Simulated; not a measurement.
Input (B3LYP-D3(BJ)/def2-TZVP):

Input for the program:
```yaml
crystal:
  periodic: [false, false, false]
  atoms:
    - {symbol: Al, position_ang: [0.00000000, 0.00000000, 0.00000000]}
    - {symbol: Cl, position_ang: [-0.00000000, -0.00000000, -2.00327058]}
    - {symbol: Cl, position_ang: [0.00000000, 0.00000000, 2.00327058]}
basis:
  gaussian:
    orbitals: def2-TZVP
hamiltonian:
  xc: b3lyp
  dispersion: d3bj
total_charge: 1
phonons: {temperatures: {t_min: 298.15, t_max: 298.15, t_step: 100}}
```

Output:

```
Functional definition: B3LYP
integrals: 0.04 GiB planned
785 factors; their error is unknown
mean field: 0.34 GiB planned
mean field evaluation 1: about -31635.0082 eV, gradient 4.3e1 eV
mean field evaluation 2: about -31630.3717 eV, gradient 6.2e1 eV
mean field evaluation 4: about -31639.2814 eV, gradient 1.6e0 eV
mean field evaluation 8: about -31639.2847 eV, gradient 3.3e-2 eV
mean field evaluation 16: about -31639.3526 eV, gradient 8.2e-6 eV
mean field -31639.35257624 eV, -1162.7247612532 hartree, gradient 8.2e-6 eV, S^2 0.000000; 0 other end points of the search recorded, 0 dependent functions left out
the calculation of the forces begins
reference -31639.35279397 eV, -1162.7247692548 hartree; 23, 23 occupied and 88, 88 virtual orbitals, 785 factors
these checks for a lower state are left out or cut short: stability, starts, cluster_reference, orbital_swaps, neighbouring_geometries, increment
integrals: 0.04 GiB planned
785 factors; their error is unknown
mean field: 0.33 GiB planned
mean field -31639.35257223 eV, -1162.7247611059 hartree, gradient 9.2e-7 eV, S^2 0.000000; 0 other end points of the search recorded, 0 dependent functions left out
the calculation of the forces begins
reference -31639.35278996 eV, -1162.7247691075 hartree; 23, 23 occupied and 88, 88 virtual orbitals, 785 factors
these checks for a lower state are left out or cut short: stability, starts, cluster_reference, orbital_swaps, neighbouring_geometries, increment
integrals: 0.04 GiB planned
785 factors; their error is unknown
mean field: 0.34 GiB planned
mean field -31639.35257223 eV, -1162.7247611059 hartree, gradient 9.2e-7 eV, S^2 0.000000; 0 other end points of the search recorded, 0 dependent functions left out
the calculation of the forces begins
reference -31639.35278996 eV, -1162.7247691075 hartree; 23, 23 occupied and 88, 88 virtual orbitals, 785 factors
these checks for a lower state are left out or cut short: stability, starts, cluster_reference, orbital_swaps, neighbouring_geometries, increment
integrals: 0.04 GiB planned
785 factors; their error is unknown
mean field: 0.33 GiB planned
mean field evaluation 32: about -31639.3526 eV, gradient 9.0e-2 eV
mean field -31639.35257223 eV, -1162.7247611059 hartree, gradient 9.2e-7 eV, S^2 0.000000; 0 other end points of the search recorded, 0 dependent functions left out
the calculation of the forces begins
reference -31639.35278996 eV, -1162.7247691075 hartree; 23, 23 occupied and 88, 88 virtual orbitals, 785 factors
these checks for a lower state are left out or cut short: stability, starts, cluster_reference, orbital_swaps, neighbouring_geometries, increment
integrals: 0.04 GiB planned
785 factors; their error is unknown
mean field: 0.34 GiB planned
mean field -31639.35257223 eV, -1162.7247611059 hartree, gradient 9.2e-7 eV, S^2 0.000000; 0 other end points of the search recorded, 0 dependent functions left out
the calculation of the forces begins
reference -31639.35278996 eV, -1162.7247691075 hartree; 23, 23 occupied and 88, 88 virtual orbitals, 785 factors
these checks for a lower state are left out or cut short: stability, starts, cluster_reference, orbital_swaps, neighbouring_geometries, increment
integrals: 0.04 GiB planned
785 factors; their error is unknown
mean field: 0.34 GiB planned
mean field -31639.35243468 eV, -1162.7247560512 hartree, gradient 2.8e-6 eV, S^2 0.000000; 0 other end points of the search recorded, 0 dependent functions left out
the calculation of the forces begins
reference -31639.35265241 eV, -1162.7247640527 hartree; 23, 23 occupied and 88, 88 virtual orbitals, 785 factors
these checks for a lower state are left out or cut short: stability, starts, cluster_reference, orbital_swaps, neighbouring_geometries, increment
integrals: 0.04 GiB planned
785 factors; their error is unknown
mean field: 0.34 GiB planned
mean field -31639.35243468 eV, -1162.7247560512 hartree, gradient 2.8e-6 eV, S^2 0.000000; 0 other end points of the search recorded, 0 dependent functions left out
the calculation of the forces begins
reference -31639.35265241 eV, -1162.7247640527 hartree; 23, 23 occupied and 88, 88 virtual orbitals, 785 factors
these checks for a lower state are left out or cut short: stability, starts, cluster_reference, orbital_swaps, neighbouring_geometries, increment
integrals: 0.04 GiB planned
785 factors; their error is unknown
mean field: 0.33 GiB planned
mean field evaluation 64: about -31639.3526 eV, gradient 2.3e-6 eV
mean field -31639.35257525 eV, -1162.7247612171 hartree, gradient 1.5e-6 eV, S^2 0.000000; 0 other end points of the search recorded, 0 dependent functions left out
the calculation of the forces begins
reference -31639.35279299 eV, -1162.7247692187 hartree; 23, 23 occupied and 88, 88 virtual orbitals, 785 factors
these checks for a lower state are left out or cut short: stability, starts, cluster_reference, orbital_swaps, neighbouring_geometries, increment
integrals: 0.04 GiB planned
785 factors; their error is unknown
mean field: 0.33 GiB planned
mean field -31639.35257525 eV, -1162.7247612171 hartree, gradient 1.5e-6 eV, S^2 0.000000; 0 other end points of the search recorded, 0 dependent functions left out
the calculation of the forces begins
reference -31639.35279299 eV, -1162.7247692187 hartree; 23, 23 occupied and 88, 88 virtual orbitals, 785 factors
these checks for a lower state are left out or cut short: stability, starts, cluster_reference, orbital_swaps, neighbouring_geometries, increment
integrals: 0.04 GiB planned
785 factors; their error is unknown
mean field: 0.33 GiB planned
mean field -31639.35257525 eV, -1162.7247612171 hartree, gradient 1.5e-6 eV, S^2 0.000000; 0 other end points of the search recorded, 0 dependent functions left out
the calculation of the forces begins
reference -31639.35279299 eV, -1162.7247692187 hartree; 23, 23 occupied and 88, 88 virtual orbitals, 785 factors
these checks for a lower state are left out or cut short: stability, starts, cluster_reference, orbital_swaps, neighbouring_geometries, increment
integrals: 0.04 GiB planned
785 factors; their error is unknown
mean field: 0.33 GiB planned
mean field -31639.35257525 eV, -1162.7247612171 hartree, gradient 1.5e-6 eV, S^2 0.000000; 0 other end points of the search recorded, 0 dependent functions left out
the calculation of the forces begins
reference -31639.35279299 eV, -1162.7247692187 hartree; 23, 23 occupied and 88, 88 virtual orbitals, 785 factors
these checks for a lower state are left out or cut short: stability, starts, cluster_reference, orbital_swaps, neighbouring_geometries, increment
integrals: 0.04 GiB planned
785 factors; their error is unknown
mean field: 0.34 GiB planned
mean field -31639.35244237 eV, -1162.7247563337 hartree, gradient 1.7e-6 eV, S^2 0.000000; 0 other end points of the search recorded, 0 dependent functions left out
the calculation of the forces begins
reference -31639.35266006 eV, -1162.7247643337 hartree; 23, 23 occupied and 88, 88 virtual orbitals, 785 factors
these checks for a lower state are left out or cut short: stability, starts, cluster_reference, orbital_swaps, neighbouring_geometries, increment
integrals: 0.04 GiB planned
785 factors; their error is unknown
mean field: 0.34 GiB planned
mean field evaluation 96: about -31639.3526 eV, gradient 3.1e-5 eV
mean field -31639.35256740 eV, -1162.7247609286 hartree, gradient 1.4e-6 eV, S^2 0.000000; 0 other end points of the search recorded, 0 dependent functions left out
the calculation of the forces begins
reference -31639.35278518 eV, -1162.7247689318 hartree; 23, 23 occupied and 88, 88 virtual orbitals, 785 factors
Total energy: -31639.50146951 eV, -1162.7302329800 hartree
Atom 0 at     0.000000     0.000000     0.000000 Å, force    -0.000000     0.000000    -0.000000 eV/Å
Atom 1 at    -0.000000    -0.000000    -2.003271 Å, force     0.000000    -0.000000     0.000114 eV/Å
Atom 2 at     0.000000     0.000000     2.003271 Å, force     0.000000    -0.000000    -0.000114 eV/Å
Dipole moment:     0.000000     0.000000    -0.000000 e Å
Vibrations: 133.67 133.67 419.90 793.98 cm⁻¹, zero-point energy 0.091824 eV
```
